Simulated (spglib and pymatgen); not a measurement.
Simulated powder pattern, Fe Kα, λ = 1.93735 Å (kinematic, ideal powder, no thermal factors, no anomalous dispersion; the 14 strongest lines at most, above 1 %, up to 2θ = 90°):

| 2θ (°) | I/Imax (%) |
|---|---|
| 15.52 | 75 |
| 19.45 | 53 |
| 26.67 | 25 |
| 31.34 | 20 |
| 31.86 | 64 |
| 38.20 | 20 |
| 38.35 | 100 |
| 46.85 | 22 |
| 48.44 | 19 |
| 60.52 | 27 |
| 63.68 | 17 |
| 65.39 | 20 |
| 66.91 | 18 |
| 68.58 | 26 |

Q: Pick the candidate that matches the pattern.
A) KFeSeS, C2 (No. 5), a = 7.1825 Å, b = 11.6957 Å, c = 5.4844 Å, α = γ = 90.00°, β = 112.89°
B) KRb(Fe2S3)2, Amm2 (No. 38), a = 5.1776 Å, b = 8.9776 Å, c = 11.2427 Å, α = β = γ = 90.00°
C) CsK(Fe2S3)2, Amm2 (No. 38), a = 5.1818 Å, b = 9.1932 Å, c = 11.4681 Å, α = β = γ = 90.00°
D) K2Fe2SeS3, P1 (No. 1), a = 5.4522 Å, b = 6.6824 Å, c = 6.6970 Å, α = 116.08°, β = 101.02°, γ = 101.89°

A: C, CsK(Fe2S3)2, Amm2 (No. 38), a = 5.1818 Å, b = 9.1932 Å, c = 11.4681 Å, α = β = γ = 90.00°

Other candidates: KFeSeS, DFT-relaxed, Materials Project mp-1223522; K2Fe2SeS3, DFT-relaxed, Materials Project mp-1223698; KRb(Fe2S3)2, DFT-relaxed, Materials Project mp-1223357.

Structure: Materials Project mp-1225963, relaxed with DFT. Worked out with spglib and pymatgen to 0.01 Å.
